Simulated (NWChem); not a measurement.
C4H5F; SMILES [C@@H]1(F)CC=C1

```xyz
10

F      0.0393     1.7107     0.2577
C      0.0346     0.5145    -0.4452
C      1.0454    -0.5278    -0.0247
C      0.1030    -1.4416     0.2494
C     -1.0687    -0.5108    -0.0199
H      0.0326     0.7630    -1.5137
H      2.1311    -0.5295    -0.0152
H      0.1416    -2.4917     0.5266
H     -1.7873    -0.8107    -0.7931
H     -1.6129    -0.1799     0.8707
```
Atoms are numbered in this order, from 1.

Results from NWChem. Pople sets run with spherical d functions. Coordinates come from a B3LYP/6-31G* (spherical d) optimisation. Level: B3LYP/6-31G* with SMD (1 M gas to 1 M solution), gas-phase geometry.

For solvent water:

| Quantity | Value |
|---|---|
| solvation free energy (kcal/mol) | -0.4 |
| cavity-dispersion-structure term (kcal/mol) | 2.9 |
| dipole in solution (D) | 2.22 |

Problem. Estimate the same quantities for solvent toluene.

Solution. The solvation free energy (kcal/mol) is -3.8 and the cavity-dispersion-structure term (kcal/mol) comes out as -2.0. The dipole in solution (D) is 2.01.
